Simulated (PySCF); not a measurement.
Gas-phase reaction: C4H10 (isobutane) + 6 H ⇌ 4 CH4

Energies from PySCF (xtb for GFN2), thermal terms from the rigid-rotor harmonic-oscillator model, ideal gas at 1 bar. 'Table' is the NASA 1993 thermochemical table (part measured, part estimated). † marks an energy on the PBE0/def2-TZVP geometry and frequencies; other levels use their own. MP2 and CCSD(T) freeze the core. Open shells (unrestricted): H (multiplicity 2); the rest are closed-shell singlets. GFN2 has no spin-polarisation term. B3LYP is the form with VWN-RPA correlation. MP2 isn't extrapolated to the basis-set limit. CCSD(T) isn't extrapolated to the basis-set limit.

```
level              ΔH°(298 K), kJ
-----------------  --------------
table                     -1471.4
B3LYP/def2-TZVP†       (withheld)
CCSD(T)/def2-SVP†         -1396.1
GFN2-xTB                  -1652.3
MP2/def2-TZVPP†        (withheld)
LDA/def2-TZVP†         (withheld)
```

Task: Some entries are withheld; supply them.

Result: 
- B3LYP/def2-TZVP†, ΔH°(298 K), kJ: -1507.4
- MP2/def2-TZVPP†, ΔH°(298 K), kJ: -1387.9
- LDA/def2-TZVP†, ΔH°(298 K), kJ: -1495.8
